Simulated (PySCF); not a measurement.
Gas-phase reaction: 2 CClF3 + CCl2 = C2F6 + CCl4

Method: PySCF energies plus ideal-gas RRHO corrections (1 bar). † marks an energy on the PBE0/def2-TZVP geometry and frequencies; other levels use their own. MP2 and CCSD(T) freeze the core. 6-31G* has spherical d functions here. All species are closed-shell singlets. B3LYP is the form with VWN-RPA correlation. MP2 isn't extrapolated to the basis-set limit; its ΔH°(298 K) is -279.0 kJ in def2-SVP and -272.3 kJ in def2-TZVPP. CCSD(T) isn't extrapolated to the basis-set limit. The harmonic model lacks anharmonicity and excited electronic states, which grow with temperature; levels with a mode under 35 cm⁻¹ are left out. Internal rotation in C2F6 is treated as a harmonic vibration of one conformer, which makes the entropy rough. Warning, large T1 diagnostic: CCl2 (CCSD(T)/def2-SVP†).

```csv
level,"ΔE electronic, kJ","ΔH°(298 K), kJ","ΔS°(298 K), J/K","ΔG°(2000 K), kJ"
B3LYP/def2-TZVP†,-219,-209,-194,154
BLYP/def2-TZVP†,-193,-183,-194,180
CCSD(T)/def2-SVP†,-257,-246,-194,117
HF/6-31G*,-242,-230,-197,141
HF/def2-TZVP†,-215,-205,-194,158
M06-2X/def2-TZVP†,-259,-249,-194,114
MP2/def2-TZVPP†,-283,-272,-194,91
PBE/def2-SVP,-248,-239,-191,116
PBE0/def2-SVP†,-269,-259,-194,104
ωB97M-V/def2-TZVP†,-251,-240,-194,123
```
ΔH° is lowest at MP2/def2-TZVPP† and highest at BLYP/def2-TZVP†. No reference value is set beside these.
